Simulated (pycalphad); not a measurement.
Effect of Ti content in Ta-Ti

CALPHAD calculation (pycalphad, COST 507 light-alloy database (1999)), 1 atm. These are 1990s assessments: newer ones move some temperatures and phases. Phase fractions are per mole of atoms. Diffusion is slow at the low end, where real alloys seldom reach equilibrium.

```csv
alloy,liquidus (°C),first solid,solidus (°C),phases at 602 °C
Ta-0.2907Ti (wt.%),3000,BCC_A2,2974,BCC_A2 1.00
Ta-0.5834Ti (wt.%),2983,BCC_A2,2933,BCC_A2 1.00
Ta-1.189Ti (wt.%),2949,BCC_A2,2859,BCC_A2 1.00
Ta-2.459Ti (wt.%),2879,BCC_A2,2730,BCC_A2 1.00
Ta-3.819Ti (wt.%),2809,BCC_A2,2620,BCC_A2 1.00
Ta-5.278Ti (wt.%),2739,BCC_A2,2524,BCC_A2 1.00
```

BCC_A2 is bcc.
